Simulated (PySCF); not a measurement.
Gas-phase reaction: ZnH2 + CH ⇌ ZnCH3

Method: PySCF energies (xtb for GFN2) plus ideal-gas RRHO corrections (1 bar). † marks an energy on the PBE0/def2-TZVP geometry and frequencies; other levels use their own. Open shells (unrestricted): CH (multiplicity 2), ZnCH3 (multiplicity 2); the rest are closed-shell singlets. GFN2 has no spin-polarisation term. Spin-orbit splitting is ignored; it lowers the true energy and changes the entropy of CH. B3LYP is the form with VWN-RPA correlation. Zn: all electrons, no relativistic terms. ZnH2, ZnCH3: computed as isolated molecules; such fragments, hydroxides, amides, oligomers or adducts are transient or little studied in the gas. Warning, spin contamination: CH (B3LYP/def2-TZVP†, PBE/def2-TZVP†, PBE0/def2-SVP†, ωB97X-V/def2-TZVP†).

| level | ΔH°(298 K), kJ |
|---|---|
| B3LYP/def2-TZVP† | -530 |
| GFN2-xTB | (withheld) |
| PBE/def2-TZVP† | -567 |
| PBE0/def2-SVP† | (withheld) |
| ωB97X-V/def2-TZVP† | -526 |

Some entries are withheld; supply them.


- GFN2-xTB, ΔH°(298 K), kJ: -497
- PBE0/def2-SVP†, ΔH°(298 K), kJ: -571
